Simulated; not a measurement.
An input for the program (KLaMgWO6 (F-43m)):

```yaml
crystal:
  lattice:
    - [0.0, 3.99643456, 3.99643456]
    - [3.99643456, 0.0, 3.99643456]
    - [3.99643456, 3.99643456, 0.0]
  atoms:
    - { symbol: K, position: [0.75, 0.75, 0.75] }
    - { symbol: La, position: [0.25, 0.25, 0.25] }
    - { symbol: Mg, position: [0.0, 0.0, 0.0] }
    - { symbol: W, position: [0.5, 0.5, 0.5] }
    - { symbol: O, position: [0.74286857, 0.25713143, 0.25713143] }
    - { symbol: O, position: [0.25713143, 0.74286857, 0.74286857] }
    - { symbol: O, position: [0.74286857, 0.74286857, 0.25713143] }
    - { symbol: O, position: [0.25713143, 0.25713143, 0.74286857] }
    - { symbol: O, position: [0.25713143, 0.74286857, 0.25713143] }
    - { symbol: O, position: [0.74286857, 0.25713143, 0.74286857] }
kpoints:
  mp_grid: { grid: [8, 8, 8] }
hamiltonian:
  xc: pbe
  pseudopotentials: { kind: paw, paw: { folder: soft_1 } }
scf:
  occupations: { method: fixed }
gw:
  n_empty_bands: 87
  ecut_chi: 110
  qp_bands: [v1, c1]
  qp_kpoints: []
  bse:
    transition_bands: [v4, c3]
    qp_source: scissors
    spin: singlet
    broadening: 0.05
    e_max: 7
    de: 0.05
    n_excitons: 8
    scissors: 2.118
```

```sh
dft run input.yaml --threads 2 --pin off --max-ram 92160MiB --backend cuda --events-out ev --progress --plain --runs-dir out --devices 1 --max-vram 13GiB
```

Estimate wall time and host memory on 1 × NVIDIA H100 80GB HBM3 (shared by 6 runs) with 2 threads of AMD EPYC 7R13 (Zen 3), shared host.

It took 1.7 min; on shared hardware allow 51 s to 3.4 min. Peak host memory was 3.7 GiB. The sizes that set the cost: 2445 plane waves a state, 29 irreducible k points, 127 bands summed, 331 plane waves in the screening, 6312 rows in the electron-hole matrix and 10 SCF cycles.

The kernel grows as the square of the matrix size, and full diagonalisation as its cube.

[Paths, hosts, dates, memory and timing lines, banners, echoed tables and standing remarks are left out of the program output.]

[Logs are printed without paths, hosts, clocks, repeated set-up lines and the standing remarks that a program may print on its own settings, such as how far it seeks lower states.]

[Runs of the session that timed out or met a known fault of the program may be left out.]

[Cells called generated may have been cut or substituted from an entry of the Crystallography Open Database or the Materials Project.]

[Hosts, paths, dates, database ids (printed as entryN), source tags and the programs' standing remarks are cut or masked in the printed files.]
